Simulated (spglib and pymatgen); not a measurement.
```cif
data_Ru8Tm4
_chemical_formula_sum 'Tm4 Ru8'
_space_group_name_H-M_alt 'P63/mmc'
_space_group_IT_number 194
_space_group_name_Hall '-P 6c 2c'
_cell_length_a 5.24214
_cell_length_b 5.24214
_cell_length_c 8.87150
_cell_angle_alpha 90.000
_cell_angle_beta 90.000
_cell_angle_gamma 120.000
loop_
_atom_site_label
_atom_site_type_symbol
_atom_site_symmetry_multiplicity
_atom_site_Wyckoff_symbol
_atom_site_fract_x
_atom_site_fract_y
_atom_site_fract_z
_atom_site_occupancy
Tm1 Tm 4 f 0.33333 0.66667 0.06674 1
Ru1 Ru 2 a 0.00000 0.00000 0.00000 1
Ru2 Ru 6 h 0.34268 0.17134 0.25000 1
```

### Question
How many optical modes are there at Γ, of which symmetry, and which show in IR and Raman spectra?

### Answer
Point group 6/mmm, 12 atoms in the primitive cell, 36 modes. Γ = 2A1g + A2g + 2B1g + 2E1g + 3E2g + 3A2u + B1u + 3B2u + 4E1u + 3E2u. Acoustic: A2u + E1u. IR active: 2A2u + 3E1u. Raman active: 2A1g + 2E1g + 3E2g. Silent: A2g + 2B1g + B1u + 3B2u + 3E2u. (Labels as in phonopy's character tables, standard setting.)

The structure is the DFT-relaxed one (GGA, GGA+U or r2SCAN) of Materials Project entry mp-1101770. (spglib and pymatgen; tolerance 0.01 Å.)
